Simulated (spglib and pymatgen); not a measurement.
An unreduced description of a crystal follows.

```
RbNbAsClO5
1.0
    0.00000     0.00000    -7.88619
    0.00000     6.78440    -7.88619
    6.78440     6.78440     7.88619
As Cl Nb O Rb
2 2 2 10 2
Direct
  0.75615   0.89658   0.85333
  0.25615   0.89658   0.35333
  0.69903   0.39658   0.85333
  0.31327   0.39658   0.35333
  0.65518   0.39658   0.35333
  0.35712   0.39658   0.85333
  0.13594   0.39658   0.85333
  0.09011   0.69887   0.85333
  0.01532   0.69887   0.05104
  0.87636   0.39658   0.35333
  0.99698   0.09429   0.15562
  0.69469   0.09429   0.85333
  0.78782   0.69887   0.55104
  0.22448   0.09429   0.65562
  0.92219   0.09429   0.35333
  0.31761   0.69887   0.35333
  0.25615   0.89658   0.85333
  0.75615   0.89658   0.35333
```

Find the space group, the conventional cell and the occupied Wyckoff positions.

Tetragonal, point group 4/mmm, Pearson symbol tP18; the primitive cell holds 18 atoms. Sites, in one of the equivalent choices of origin:

Space group P4/nmm, origin choice 1 (No. 129); a = b = 6.7844 Å, c = 7.8862 Å, α = β = γ = 90.00°

```tsv
atom	site	symmetry	x	y	z
Rb	2b	-4m2	0.5000	0.5000	0.5000
Nb	2c	4mm	0.0000	0.5000	0.1010
As	2a	-4m2	0.0000	0.0000	0.0000
Cl	2c	4mm	0.0000	0.5000	0.4429
O	8i	.m.	0.0000	0.1977	0.1363
O	2c	4mm	0.5000	0.0000	0.1202
```

The structure is the DFT-relaxed one (GGA, GGA+U or r2SCAN) of Materials Project entry mp-556645. Analysis: spglib and pymatgen, 0.01 Å.
